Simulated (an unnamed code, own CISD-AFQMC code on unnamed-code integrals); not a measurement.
H2AlO, SMILES `[OH][AlH-]` (lower singlet; H–O–Al–H torsion 0°) (charge -1, multiplicity 1). This singlet lies 1.06 eV below the relaxed triplet at the level composite: frozen-core CCSD(T) with HF/aug-cc-pVQZ and the correlation energy extrapolated as X^-3 from aug-cc-pVTZ and aug-cc-pVQZ, plus phaseless AFQMC minus CCSD(T) in aug-cc-pVDZ // B3LYP-D3(BJ)/def2-TZVPD (unnamed code).

Z-matrix (Å, degrees):
```
O
H 1 0.9618
Al 1 1.8013 2 112.66
H 3 1.7373 1 97.12 2 -0.34
```
Charge -1, spin multiplicity 1.

Frozen-core correlation energies in aug-cc-pVDZ at a geometry from B3LYP-D3(BJ)/def2-TZVPD, on an HF energy of -317.97428 Ha (<S^2> = 0.00, restricted and unstable towards unrestricted orbitals). Wave-function levels are from the unnamed code, the walk from an own CISD-AFQMC code on the unnamed code integrals (time step 0.005/Ha, trial state from CCSD amplitudes, largest double 0.10).

```tsv
level	correlation energy (mHa)
MP2	-287.7
CCSD	-309.1
CCSD(T)	-318.4
CCSDT(Q)	-319.9
```

Task: What correlation energy does phaseless AFQMC give, and where does it lie among these levels?

Result: -318.7 ± 0.3 mHa (one standard error). AFQMC minus each level: MP2 -31.0 mHa, CCSD -9.7 mHa, CCSD(T) -0.3 mHa, CCSDT(Q) +1.2 mHa.
